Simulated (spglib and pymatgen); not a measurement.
**Sm$_{4}$Bi$_{2}$O in I4/mmm**

Space group I4/mmm (No. 139); a = b = 4.682 Å, c = 17.435 Å, α = β = γ = 90.00°

| atom | site | symmetry | x | y | z |
|---|---|---|---|---|---|
| Sm | 4c | mmm. | 0.0000 | 0.5000 | 0.0000 |
| Sm | 4e | 4mm | 0.0000 | 0.0000 | 0.1748 |
| Bi | 4e | 4mm | 0.0000 | 0.0000 | 0.3600 |
| O | 2a | 4/mmm | 0.0000 | 0.0000 | 0.0000 |

Q: What layers does a cut along (110) meet, and what is the surface unit cell?

A: Surface mesh 6.621 Å × 9.325 Å, angle 110.8°, area 57.72 Å². The stacking repeats (up to a lateral shift) every 3.311 Å. Layers (atoms within 0.1 Å grouped), per mesh:

```
layer  height (Å)      atoms  gap to next (Å)
-----  ----------  ---------  ---------------
1            0.00        Sm2             1.66
2            1.66  Bi2 O Sm2             1.66
```

Structure: Materials Project mp-1077975, relaxed with DFT. By spglib and pymatgen, symprec 0.01 Å.
